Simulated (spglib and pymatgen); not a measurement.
```cif
data_F6GeTl2
_chemical_formula_sum 'Tl2 Ge1 F6'
_space_group_name_H-M_alt 'P-3m1'
_space_group_IT_number 164
_space_group_name_Hall '-P 3 2"'
_cell_length_a 5.82552
_cell_length_b 5.82552
_cell_length_c 4.79743
_cell_angle_alpha 90.000
_cell_angle_beta 90.000
_cell_angle_gamma 120.000
loop_
_atom_site_label
_atom_site_type_symbol
_atom_site_symmetry_multiplicity
_atom_site_Wyckoff_symbol
_atom_site_fract_x
_atom_site_fract_y
_atom_site_fract_z
_atom_site_occupancy
Tl1 Tl 2 d 0.33333 0.66667 0.30668 1
Ge1 Ge 1 a 0.00000 0.00000 0.00000 1
F1 F 6 i 0.29712 0.14856 0.21318 1
```

### Question
What layers does a cut along (110) meet, and what is the surface unit cell?

### Answer
Surface mesh 4.797 Å × 10.090 Å, angle 90.0°, area 48.41 Å². The stacking repeats (up to a lateral shift) every 2.913 Å. Layers (atoms within 0.1 Å grouped), per mesh:

```tsv
layer	height (Å)	atoms	formal charge	gap to next (Å)
1	0.00	F2	-2	0.32
2	0.32	F2	-2	1.30
3	1.61	Ge Tl2 F2	+4	1.30
```

With formal charges Tl +1, Ge +4, F -1: the layers are charged, but a repeat unit that starts at layer 2 has no dipole, Tasker type II (non-polar for that cut).

The structure is the DFT-relaxed one (GGA, GGA+U or r2SCAN) of Materials Project entry mp-1208162. (spglib and pymatgen; tolerance 0.01 Å.)
